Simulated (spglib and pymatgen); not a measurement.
# Pr3AlC in Pm-3m

Space group Pm-3m (No. 221); a = b = c = 5.1373 Å, α = β = γ = 90.00°

```
atom  site  symmetry       x       y       z
----  ----  --------  ------  ------  ------
Pr      3c    4/mm.m  0.0000  0.5000  0.5000
Al      1a      m-3m  0.0000  0.0000  0.0000
C       1b      m-3m  0.5000  0.5000  0.5000
```

All Pr atoms are moved by 0.15 Å along [001], the rest is kept.

Q: Which space group has the crystal after this change?

A: Tetragonal, point group 4mm (order 8, from 48), Pearson symbol tP5. (No energy is implied.) Sites in one of the equivalent settings:

Space group P4mm (No. 99); a = b = c = 5.137 Å, α = β = γ = 90.00°

```
atom  site  symmetry       x       y       z
----  ----  --------  ------  ------  ------
Pr      1b       4mm  0.5000  0.5000  0.0292
Pr      2c      2mm.  0.0000  0.5000  0.5292
Al      1a       4mm  0.0000  0.0000  0.0000
C       1b       4mm  0.5000  0.5000  0.5000
```

The structure is the DFT-relaxed one (GGA, GGA+U or r2SCAN) of Materials Project entry mp-10039. Analysis: spglib and pymatgen, 0.01 Å.
